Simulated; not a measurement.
## How many bands does the GW gap of KBaBr2F (perovskite-derived) (P4/mmm) need?

Aim: see how the G0W0 gap of KBaBr2F (perovskite-derived) (P4/mmm) on PBE moves with empty bands and screening cutoff, and what each rung costs.

Method: G0W0 on PBE, plane waves, PAW.

## Step 1: The structure

The structure is tetragonal, space group P4/mmm (No. 123). Conventional cell: a = 6.412 Å, b = 6.412 Å, c = 4.902 Å, α = 90.00°, β = 90.00°, γ = 90.00°. K has 8 Br at 4.04 Å nearest. Nearest to Ba lie 2 F at 2.45 Å and 4 Br at 3.21 Å. Br has 2 Ba at 3.21 Å and 4 K at 4.04 Å nearest. F has 2 Ba at 2.45 Å nearest. It derives from KBaF3. Farther neighbours and most contacts between anions are not listed.

Coordinates:

```cif
data_structure
_symmetry_space_group_name_H-M 'P 1'
_symmetry_Int_Tables_number 1
_cell_length_a 6.4119
_cell_length_b 6.4119
_cell_length_c 4.9019
_cell_angle_alpha 90.000
_cell_angle_beta 90.000
_cell_angle_gamma 90.000
_cell_volume 201.53
loop_
_atom_site_label
_atom_site_type_symbol
_atom_site_fract_x
_atom_site_fract_y
_atom_site_fract_z
_atom_site_occupancy
K1 K 0.00000 0.00000 0.00000 1
Ba2 Ba 0.50000 0.50000 0.50000 1
Br3 Br 0.00000 0.50000 0.50000 1
F4 F 0.50000 0.50000 0.00000 1
Br5 Br 0.50000 0.00000 0.50000 1
```

The structure was relaxed with PBE. The runs that relaxed it are not among those shown. Spin-orbit coupling is left out unless a step names it. The default PAW set here is soft_2. Its files were made with PBE.

## Step 2: 152 empty bands, screening to 48 eV

Now the one-shot GW correction: screening in the RPA, then the self-energy of the levels asked for.

input.yaml

```yaml
crystal:
  lattice:
    - [6.4119189133, 0.0, 0.0]
    - [0.0, 6.4119189133, 0.0]
    - [0.0, 0.0, 4.9018943281]
  atoms:
    - { symbol: K, position: [0.0, 0.0, 0.0] }
    - { symbol: Ba, position: [0.5, 0.5, 0.5] }
    - { symbol: Br, position: [0.0, 0.5, 0.5] }
    - { symbol: F, position: [0.5, 0.5, 0.0] }
    - { symbol: Br, position: [0.5, 0.0, 0.5] }
kpoints:
  mp_grid: { grid: [2, 2, 4] }
hamiltonian:
  xc: pbe
scf:
  occupations: { method: fixed }
gw:
  n_empty_bands: 152
  ecut_chi: 48
  qp_bands: [v2, c2]
  qp_kpoints: band_edges
  screening: { model: contour_deformation }
```

Run with:

```
$ dft run input.yaml --threads 4 --pin off --max-ram 17510MiB --backend cpu --events-out ev --progress --plain --runs-dir out
```

Numbers of over 12 decimals in the logs are rounded to 6 here.

What it wrote:

```text
Engine: dft, aarch64-unknown-linux-gnu
Pseudopotentials: kind: paw
Pseudopotential: K, paw, valence charge 9, recommended cutoff 420 eV (normal), K.paw
Pseudopotential: Ba, paw, valence charge 10, recommended cutoff 420 eV (normal), Ba.paw
Pseudopotential: Br, paw, valence charge 7, recommended cutoff 420 eV (normal), Br.paw
Pseudopotential: F, paw, valence charge 7, recommended cutoff 420 eV (normal), F.paw
Functional definition: PBE
  parameter kappa = 0.804
  parameter beta = 0.066725
  exchange = pbe_x(kappa = kappa, mu = beta*pi^2/3)
  correlation = pbe_c(beta = beta)
Crystal: 5 atoms, lattice volume = 201.530 Å³
Basis set: ecut = 420 eV, 3957 PW (Γ)
Bands: 25, of which v1, the nominal top of the filled ones, is band 20 counted from 1 (19 counted from 0)
Symmetry: 16 space group operations
Space group: P4/mmm (ITA 123), of the structure as read, at distance tolerance 5.9e-5 Å
k-points: 9 of 16
Non-local potential: K, projectors of the file, l = 0: 3, l = 1: 2, l = 2: 2
Non-local potential: Ba, projectors of the file, l = 0: 3, l = 1: 2, l = 2: 2, l = 3: 2
Non-local potential: Br, projectors of the file, l = 0: 2, l = 1: 2, l = 2: 2
Non-local potential: F, projectors of the file, l = 0: 2, l = 1: 2, l = 2: 1
PAW form: soft (Blöchl's): semilocal exchange-correlation on the pseudo side does not see the compensation charge
PAW one-centre angular grid: K, 110 points (default); XC on 64 Gauss nodes
PAW one-centre angular grid: Ba, 194 points (default); XC on 64 Gauss nodes
PAW one-centre angular grid: Br, 110 points (default); XC on 64 Gauss nodes
PAW one-centre angular grid: F, 110 points (default); XC on 64 Gauss nodes
Initial density: superposition of atomic densities (neutral atoms: chi_scale 0, normalization atom), corrected by the library's trained network
Initial wavefunctions: pseudopotential atomic-orbital guess
Functional: x = pbe(κ = 0.804, μ = 0.219515), c = pbe(β = 0.066725)
SCF iter   1: F=—  HF=-13871.187118 eV  |F-HF|=—  |Δ(HF+E_count)|=         —  Δρ=1.23e-3  dr2=5.39e-3  ethr=1.77e-3  ⟨swp⟩=5.6  Hψ=1042  notcnv=0  defer=23
preconditioner: auto → Resta (q_TF=auto, 2.084 Å⁻¹)  ε∞=2.6  [insulator: Δε(μ)=3.830 eV  Ē_g=12.098 eV  n_scr=30 (ndim 8)  ℏωp=15.3 eV  f_vac=0.167  ε∞_Penn≈2.6]
SCF iter   2: F=—  HF=-13871.186203 eV  |F-HF|=—  |Δ(HF+E_count)|=   9.15e-4  Δρ=8.55e-4  dr2=1.58e-3  ethr=1.35e-5  ⟨swp⟩=3.2  Hψ=504  notcnv=0  defer=26
SCF iter   3: F=—  HF=-13871.185930 eV  |F-HF|=—  |Δ(HF+E_count)|=   2.74e-4  Δρ=2.92e-4  dr2=5.89e-4  ethr=3.94e-6  ⟨swp⟩=2.7  Hψ=404  notcnv=0  defer=25
SCF iter   4: F=—  HF=-13871.185750 eV  |F-HF|=—  |Δ(HF+E_count)|=   1.79e-4  Δρ=7.85e-5  dr2=1.92e-5  ethr=1.47e-6  ⟨swp⟩=3.0  Hψ=329  notcnv=0  defer=26
SCF iter   5: F=—  HF=-13871.185753 eV  |F-HF|=—  |Δ(HF+E_count)|=   2.67e-6  Δρ=2.36e-5  dr2=1.62e-6  ethr=4.79e-8  ⟨swp⟩=2.7  Hψ=380  notcnv=0  defer=25
SCF iter   6: F=-13871.185754 eV  HF=-13871.185754 eV  |F-HF|=6.34e-8  |Δ(HF+E_count)|=   8.63e-7  Δρ=5.15e-6  dr2=8.24e-8  ethr=2.50e-10  ⟨swp⟩=10.7  Hψ=1415  notcnv=0
SCF 1 converged in 6 iterations: F = -13871.185754 eV  dr2 = 8.24e-8
  greatest PAW one-centre occupation: 0.987 electrons in one spin orbital (limit 2), on the K atom at site 0 (counted from 0), in its partial waves of l = 0
NSCF: frozen V_eff on 9 k-points
G₀W₀ screening: q 1/9
[... further progress lines ...]
SCF converged after 6 iterations
Free energy (F): -13871.185754 eV
Harris-Foulkes:  -13871.185754 eV  (|F-HF|=6.34e-8)
Internal energy: -13871.185754 eV  (E = F + TS)
E sigma→0 (E₀):  -13871.185754 eV
Fermi energy:    0.598179 eV
--- Per-component energies (eV) ---
  E_band       = -319.504470
  E_kinetic    = 896.715675
  E_local      = -2497.876390  (includes V_loc(G=0)·N_el)
  E_nonlocal   = 283.137447
  E_hartree    = 881.975456
  E_xc         = -913.872257
  E_vxc        = -612.002289  (∫ρ·V_xc dr)
  E_paw        = -10701.072872  (= ΣΔE_a)
  E_vpaw       = -153.435334  (= ΣTr[D̂ρ^β])
  E_aug_tail   = 0.002055  (compensation charges beyond the density's cutoff)
  E_ewald      = -1820.194868
  E_smearing   = -0.000000  (= −TS)
  E_closure    = 0.000000  (closes the sum)
  Σ components = -13871.185754   (vs F -13871.185754, Δ=0.00e0)
--- Band table (eV; the first three rows and the last of 9) ---
  k-point 0: bands = [... 16 lower, 0.4765, 0.5109, 0.5109, 0.5933, 4.4204, 5.9093, 6.7846, 7.2143, ... 1 higher]
  k-point 1: bands = [... 16 lower, 0.1929, 0.3886, 0.5235, 0.5235, 5.0897, 6.0854, 7.1025, 7.1025, ... 1 higher]
  k-point 2: bands = [... 16 lower, 0.0878, 0.2033, 0.5364, 0.5364, 6.1658, 6.3093, 6.9942, 6.9942, ... 1 higher]
  k-point 8: bands = [... 16 lower, -0.2902, 0.2544, 0.2544, 0.5982, 6.1344, 7.1369, 7.3251, 7.3251, ... 1 higher]
--- G₀W₀: contour deformation, 5 samples at zero and on the imaginary axis and 1 off it, 16 q-points, 152 empty bands' worth ---
  eigenvalues of the whole cell's RPA ε∞ on this k-mesh (on a slab, of 1 + 4πα/V) = 2.1396, 2.5004, 2.5004; static W/v taken at q = 0 is 0.408000
  bands read: the sum over 172 bands ends inside a degenerate multiplet in 1 slot, whose members it reads at an even weight; the widest, k=8: bands 172 to 173 (counted from 1) at 1/2 each
  gw.qp_kpoints: band_edges: 9 of 9 stored k-points solved, in 1 pass; an edge of the gap read off the rows below is read off those points alone
    ik  band        ε_KS         Σx   Σc(E_QP)       V_xc       Z   E_QP_lin       E_QP  E_QP is
     0    19      0.5109   -19.7395     2.5056   -15.8555  0.8020    -0.8971    -0.8675  root
     0    20      0.5933   -19.1035     2.5174   -15.1445  0.7977    -0.8829    -0.8483  root
     0    21      4.4204    -3.1279    -2.6658    -6.4573  0.8617     5.0883     5.0839  root
     0    22      5.9093    -4.3544    -2.9957    -8.4954  0.8468     7.0695     7.0547  root
     1    19      0.5235   -19.7524     2.4991   -15.8798  0.8022    -0.8792    -0.8499  root
     1    20      0.5235   -19.7524     2.4991   -15.8798  0.8022    -0.8792    -0.8499  root
     1    21      5.0897    -3.6127    -2.6969    -7.0523  0.8569     5.8384     5.8325  root
     1    22      6.0854    -4.5343    -3.0477    -8.7620  0.8447     7.2815     7.2654  root
     2    19      0.5364   -19.7698     2.4935   -15.9078  0.8024    -0.8611    -0.8321  root
     2    20      0.5364   -19.7698     2.4935   -15.9078  0.8024    -0.8611    -0.8321  root
     2    21      6.1658    -3.5409    -2.8101    -7.1413  0.8521     6.9634     6.9560  root
     2    22      6.3093    -4.8440    -3.1262    -9.1980  0.8415     7.5550     7.5371  root
     3    19      0.4617   -18.7878     2.5030   -14.8178  0.7972    -1.0419    -1.0053  root
     3    20      0.5199   -19.0965     2.5444   -15.0909  0.7975    -0.9774    -0.9413  root
     3    21      5.5798    -4.1710    -2.6553    -7.6688  0.8526     6.4305     6.4223  root
     3    22      6.3366    -3.9229    -2.8419    -7.5769  0.8535     7.1561     7.1487  root
     4    19      0.3340   -19.6563     2.7884   -15.3321  0.7932    -1.2437    -1.2019  root
     4    20      0.4296   -19.8365     2.5217   -15.9248  0.8030    -0.9905    -0.9604  root
     4    21      6.0382    -4.2864    -2.6997    -7.8557  0.8495     6.9171     6.9078  root
     4    22      6.8103    -4.5340    -2.9548    -8.5026  0.8479     7.8367     7.8240  root
     5    19      0.2162   -20.3962     3.0400   -15.7595  0.7894    -1.4274    -1.3804  root
     5    20      0.4466   -19.8369     2.5092   -15.9439  0.8032    -0.9669    -0.9372  root
     5    21      6.5860    -4.1048    -2.7472    -7.7991  0.8495     7.5444     7.5331  root
     5    22      7.0457    -5.8878    -2.8561   -10.0320  0.8418     8.3543     8.3338  root
[...]
7    19      0.3488   -19.6917     2.7892   -15.3687  0.7932    -1.2266    -1.1850  root
     7    20      0.5711   -19.0744     2.4405   -15.2344  0.7991    -0.8599    -0.8284  root
     7    21      6.4978    -3.7040    -2.7909    -7.3909  0.8498     7.4041     7.3938  root
     7    22      7.1494    -3.8988    -2.8335    -7.7749  0.8497     8.2058     8.1920  root
     8    19      0.2544   -20.3802     3.0122   -15.7816  0.7899    -1.3780    -1.3320  root
     8    20      0.5982   -19.1506     2.4428   -15.3146  0.7991    -0.8260    -0.7950  root
     8    21      6.1344    -2.5479    -2.7530    -6.0912  0.8591     6.9318     6.9247  root
     8    22      7.1369    -3.1883    -2.8084    -7.0674  0.8566     8.2212     8.2076  root
```

Elapsed: 19 s, on 4 threads of Arm Neoverse V1, shared host; peak memory 0.76 GiB.

In the SCF lines HF is the Harris–Foulkes energy and dr2 the Hartree energy of the density residual, in eV; the loop may stop once dr2 is under the threshold and the program's other checks hold. Hψ counts applications of the Hamiltonian.

Numbers from this step:

* bands summed: 172
* RPA ε∞ on this mesh (eigenvalues): 2.140, 2.500, 2.500
* plane waves in the screening matrix: 161
* q-points in the mesh: 16
* G0W0 gap on the mesh: 5.879 eV
* k of the valence top: -0.5, -0.5, -0.5
* k of the conduction bottom: 0, 0, 0
* starting gap on the mesh: 3.822 eV
* Z at the valence top: 0.7991
* Z at the conduction bottom: 0.8617
* least direct G0W0 gap on the computed points: 5.932 eV

The gap on the mesh goes from 3.82 eV to 5.88 eV, a correction of +2.06 eV. Between the two edge states, bare exchange in place of the xc potential would open the gap by 7.17 eV, and correlation takes back 5.11 eV.

## Step 3: 601 empty bands, screening to 120 eV

Bands and screening cutoff are moved together, since each hides the error of the other.

input.yaml, as its differences from that of step 2:

```diff
@@ -18,4 +18,4 @@
 gw:
-  n_empty_bands: 152
-  ecut_chi: 48
+  n_empty_bands: 601
+  ecut_chi: 120.0
   qp_bands: [v2, c2]
```

What it wrote:

```text
[...]
Crystal: 5 atoms, lattice volume = 201.530 Å³
Basis set: ecut = 420 eV, 3957 PW (Γ)
Bands: 25, of which v1, the nominal top of the filled ones, is band 20 counted from 1 (19 counted from 0)
[... 1 set-up line left out ...]
[...]
k-points: 9 of 16
[...]
SCF iter   1: F=—  HF=-13871.187118 eV  |F-HF|=—  |Δ(HF+E_count)|=         —  Δρ=1.23e-3  dr2=5.39e-3  ethr=1.77e-3  ⟨swp⟩=5.6  Hψ=1042  notcnv=0  defer=23
[...]
SCF iter   6: F=-13871.185754 eV  HF=-13871.185754 eV  |F-HF|=6.34e-8  |Δ(HF+E_count)|=   8.63e-7  Δρ=5.15e-6  dr2=8.24e-8  ethr=2.50e-10  ⟨swp⟩=10.7  Hψ=1415  notcnv=0
SCF 1 converged in 6 iterations: F = -13871.185754 eV  dr2 = 8.24e-8
[...]
NSCF: frozen V_eff on 9 k-points
G₀W₀ screening: q 1/9
[... further progress lines ...]
SCF converged after 6 iterations
Free energy (F): -13871.185754 eV
[...]
Internal energy: -13871.185754 eV  (E = F + TS)
E sigma→0 (E₀):  -13871.185754 eV
Fermi energy:    0.598179 eV
[...]
--- Band table (eV; the first three rows and the last of 9) ---
  k-point 0: bands = [... 16 lower, 0.4765, 0.5109, 0.5109, 0.5933, 4.4204, 5.9093, 6.7846, 7.2143, ... 1 higher]
  k-point 1: bands = [... 16 lower, 0.1929, 0.3886, 0.5235, 0.5235, 5.0897, 6.0854, 7.1025, 7.1025, ... 1 higher]
  k-point 2: bands = [... 16 lower, 0.0878, 0.2033, 0.5364, 0.5364, 6.1658, 6.3093, 6.9942, 6.9942, ... 1 higher]
  k-point 8: bands = [... 16 lower, -0.2902, 0.2544, 0.2544, 0.5982, 6.1344, 7.1369, 7.3251, 7.3251, ... 1 higher]
[...]
0    19      0.5109   -19.7395     2.0696   -15.8555  0.7945    -1.3582    -1.3035  root
     0    20      0.5933   -19.1035     2.1089   -15.1445  0.7902    -1.3181    -1.2568  root
     0    21      4.4204    -3.1279    -2.7277    -6.4573  0.8612     5.0256     5.0221  root
     0    22      5.9093    -4.3544    -3.2101    -8.4954  0.8450     6.8498     6.8403  root
     1    19      0.5235   -19.7524     2.0601   -15.8798  0.7947    -1.3433    -1.2890  root
     1    20      0.5235   -19.7524     2.0601   -15.8798  0.7947    -1.3433    -1.2890  root
     1    21      5.0897    -3.6127    -2.7894    -7.0523  0.8559     5.7444     5.7399  root
     1    22      6.0854    -4.5343    -3.2741    -8.7620  0.8429     7.0491     7.0390  root
[...]
8    19      0.2544   -20.3802     2.7250   -15.7816  0.7819    -1.6871    -1.6192  root
     8    20      0.5982   -19.1506     2.0296   -15.3146  0.7910    -1.2646    -1.2082  root
     8    21      6.1344    -2.5479    -2.8265    -6.0912  0.8587     6.8570     6.8512  root
     8    22      7.1369    -3.1883    -2.9518    -7.0674  0.8552     8.0743     8.0643  root
```

The job ended after 3.5 min (4 threads; peak memory 3 GiB).

Numbers from this step:

- bands summed: 621
- RPA ε∞ on this mesh (eigenvalues): 2.135, 2.490, 2.490
- plane waves in the screening matrix: 613
- q-points in the mesh: 16
- G0W0 gap on the mesh: 6.230 eV
- k of the valence top: -0.5, -0.5, -0.5
- k of the conduction bottom: 0, 0, 0
- starting gap on the mesh: 3.822 eV
- Z at the valence top: 0.7910
- Z at the conduction bottom: 0.8612
- least direct G0W0 gap on the computed points: 6.279 eV

Against the run with 2×2×4 mesh, 152 empty bands, screening to 48 eV, the gap moves by +0.35 eV.

## Step 4: Convergence and cost

Times are wall times on 4 threads of Arm Neoverse V1, shared host, good to a factor of about two.

```
 mesh        files            frequency  bands summed  cutoff (eV)  start (eV)  G0W0 (eV)     time  host memory (GiB)
2×2×4  default PAW  contour deformation           172           48       3.822      5.879     19 s               0.76
2×2×4  default PAW  contour deformation           621          120       3.822      6.230  3.5 min                3.0
```

How the two edges are built up, in eV (the quasiparticle level is the starting level plus Σx plus Σc less Vxc):

```
      run               edge  start      Σx     Σc     Vxc     Z     QP
172 bands        valence top   0.60  -19.15   2.44  -15.31  0.80  -0.80
172 bands  conduction bottom   4.42   -3.13  -2.67   -6.46  0.86   5.08
621 bands        valence top   0.60  -19.15   2.03  -15.31  0.79  -1.21
621 bands  conduction bottom   4.42   -3.13  -2.73   -6.46  0.86   5.02
```

## Step 5: What came out

- 172 bands, 48 eV: 5.879 eV
- 621 bands, 120 eV: 6.230 eV
- estimated limit in bands and cutoff: 6.36 eV
- mesh and start: 2×2×4, PBE

What this shows: A line in one over the bands through the two rungs gives 6.36 eV, +0.13 eV from the top rung; with two points alone it is an unchecked estimate. The rungs stand 0.49 eV (172 bands) and 0.13 eV (621 bands) from it. From 172 to 621 bands the gap moves by +0.35 eV while the time grows 11-fold. Σc changes by −0.41 eV at the valence top and −0.06 eV at the conduction bottom, so the valence edge carries most of the change. The 2×2×4 mesh is coarse for this cell (its supercell is 13 Å along the shortest edge). The RPA ε∞ on it, from the PBE start, is 2.13 and 2.49; such meshes misread the long-range screening, most where the gap is narrow. The many-body steps are scalar-relativistic: spin-orbit coupling is not in them.

[Paths, hosts, dates, memory and timing lines, banners, echoed tables and standing remarks are left out of the program output.]

[Logs are printed without paths, hosts, clocks, repeated set-up lines and the standing remarks that a program may print on its own settings, such as how far it seeks lower states.]

[Runs of the session that timed out or met a known fault of the program may be left out.]

[Cells called generated may have been cut or substituted from an entry of the Crystallography Open Database or the Materials Project.]

[Hosts, paths, dates, database ids (printed as entryN), source tags and the programs' standing remarks are cut or masked in the printed files.]
